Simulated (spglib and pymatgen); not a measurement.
Simulated powder pattern, Cu Kα1, λ = 1.54056 Å (kinematic, ideal powder, no thermal factors, no anomalous dispersion; the 14 strongest lines at most, above 1 %, up to 2θ = 90°):

| 2θ (°) | I/Imax (%) |
|---|---|
| 14.80 | 31 |
| 14.94 | 31 |
| 16.93 | 60 |
| 18.23 | 100 |
| 18.79 | 53 |
| 23.18 | 32 |
| 26.22 | 37 |
| 26.38 | 33 |
| 32.37 | 32 |
| 32.60 | 28 |
| 32.85 | 28 |
| 42.45 | 24 |
| 42.84 | 24 |
| 50.48 | 26 |

Problem. To which candidate does the pattern belong?
A. RbTaCl6, C2/c (No. 15), a = 12.1051 Å, b = 6.2862 Å, c = 12.2163 Å, α = γ = 90.00°, β = 101.82°
B. K2TaCl6, Fm-3m (No. 225), a = b = c = 9.8758 Å, α = β = γ = 90.00°
C. Cs2TaCl6, Fm-3m (No. 225), a = b = c = 10.3892 Å, α = β = γ = 90.00°
D. Rb2PdCl4, P4/mmm (No. 123), a = b = 7.2505 Å, c = 4.3464 Å, α = β = γ = 90.00°

Solution. A, RbTaCl6, C2/c (No. 15), a = 12.1051 Å, b = 6.2862 Å, c = 12.2163 Å, α = γ = 90.00°, β = 101.82°

Other candidates: Rb2PdCl4, DFT-relaxed, Materials Project mp-1025201; K2TaCl6, DFT-relaxed, Materials Project mp-31363; Cs2TaCl6, DFT-relaxed, Materials Project mp-569885.

Structure: Materials Project mp-1209080, relaxed with DFT. Analysis: spglib and pymatgen, 0.01 Å.
